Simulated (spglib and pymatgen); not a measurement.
A powder of KAl(MoO₄)₂ is trigonal.

Simulated powder pattern, Co Kα, λ = 1.79026 Å (kinematic, ideal powder, no thermal factors, no anomalous dispersion; the 18 strongest lines at most, above 1 %, up to 2θ = 90°):

```csv
2θ (°),I/Imax (%)
25.46,100
28.32,5.2
35.60,24
37.03,34
43.05,4.7
45.48,6.8
47.26,3.3
48.43,8.6
52.31,10
60.03,19
62.50,6.8
65.81,9.1
66.73,5.9
71.36,11
74.92,5.1
78.85,7.1
84.48,6.5
89.63,3.8
```

### Question
Assign Miller indices and find the cell.

### Answer
Centring P, a = 5.6379 Å, b = 5.6379 Å, c = 7.3183 Å, α = 90.00°, β = 90.00°, γ = 120.00°. Lines: 25.46° (1 0 -1 1)+(0 1 -1 1), 28.32° (0002), 35.60° (1 0 -1 2)+(0 1 -1 2), 37.03° (1 1 -2 0), 43.05° (0003), 45.48° (2 0 -2 1)+(0 2 -2 1), 47.26° (1 1 -2 2), 48.43° (0 1 -1 3)+(1 0 -1 3), 52.31° (2 0 -2 2)+(0 2 -2 2), 60.03° (1 2 -3 1)+(2 1 -3 1), 62.50° (2 0 -2 3)+(0 2 -2 3), 65.81° (2 1 -3 2)+(1 2 -3 2), 66.73° (3 0 -3 0), 71.36° (1 1 -2 4), 74.92° (1 2 -3 3)+(2 1 -3 3), 78.85° (2 2 -4 0), 84.48° (3 1 -4 1)+(1 3 -4 1), 89.63° (1 3 -4 2)+(3 1 -4 2). The structure behind the pattern has space group P-3m1 (No. 164); the lines alone need not fix it.

Structure: Materials Project mp-19352, relaxed with DFT. By spglib and pymatgen, symprec 0.01 Å.
